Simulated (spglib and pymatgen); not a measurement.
**K₂PrI₅ in Pnma**

Space group Pnma (No. 62); a = 14.435 Å, b = 9.909 Å, c = 9.206 Å, α = β = γ = 90.00°

| atom | site | symmetry | x | y | z |
|---|---|---|---|---|---|
| K | 8d | 1 | 0.1728 | 0.0051 | 0.9360 |
| Pr | 4c | .m. | 0.0062 | 0.2500 | 0.4183 |
| I | 4c | .m. | 0.0056 | 0.2500 | 0.0648 |
| I | 8d | 1 | 0.0755 | 0.5463 | 0.3283 |
| I | 4c | .m. | 0.2905 | 0.2500 | 0.1598 |
| I | 4c | .m. | 0.1860 | 0.2500 | 0.6239 |

Q: Decompose the zone-centre vibrations into irreducible representations and say which are IR or Raman active.

A: Point group mmm, 32 atoms in the primitive cell, 96 modes. Γ = 14Ag + 10B1g + 14B2g + 10B3g + 10Au + 14B1u + 10B2u + 14B3u. Acoustic: B1u + B2u + B3u. IR active: 13B1u + 9B2u + 13B3u. Raman active: 14Ag + 10B1g + 14B2g + 10B3g. Silent: 10Au. (Labels as in phonopy's character tables, standard setting.)

Q: Can this crystal be polar, piezoelectric or chiral, and how many independent tensor components has it?

A: 
| Quantity | Result |
|---|---|
| Point group | mmm |
| Centre of inversion | yes |
| Chiral (Sohncke) group | no |
| Spontaneous polarisation | forbidden |
| Dielectric tensor | 3 independent; non-zero ε11, ε22, ε33 |
| Piezoelectric tensor | all zero |
| Elastic tensor | 9 independent; non-zero C11, C12, C13, C22, C23, C33, C44, C55, C66 |

(Cartesian frame: a along x, b in the xy plane; Voigt indices.)

The structure is the DFT-relaxed one (GGA, GGA+U or r2SCAN) of Materials Project entry mp-28277. Worked out with spglib and pymatgen to 0.01 Å.
